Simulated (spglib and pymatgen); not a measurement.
ErGeRu: orthorhombic, a = 6.9688 Å, b = 4.3800 Å, c = 7.1591 Å, α = 90.00°, β = 90.00°, γ = 90.00°.

Q: Give the spacings of the planes (2 -2 3) and (201) and the angle between them.

A: d(2 -2 3) = 1.464 Å, d(201) = 3.133 Å, angle between normals 49.7°; both lie in the zone [-1 2 2].

Q: Give the spacings of the planes (3 -2 2) and (0 -1 1) and the angle between them.

A: d(3 -2 2) = 1.456 Å, d(0 -1 1) = 3.736 Å, angle between normals 38.8°; both lie in the zone [0 -1 -1].

Q: Compute d for (2 -1 2) and (113) and their interplanar angle.

A: d(2 -1 2) = 2.169 Å, d(113) = 2.007 Å, angle between normals 62.5°; both lie in the zone [-5 -4 3].

Coordinates from mp-19841 of the Materials Project (computed, not measured). By spglib and pymatgen, symprec 0.01 Å.
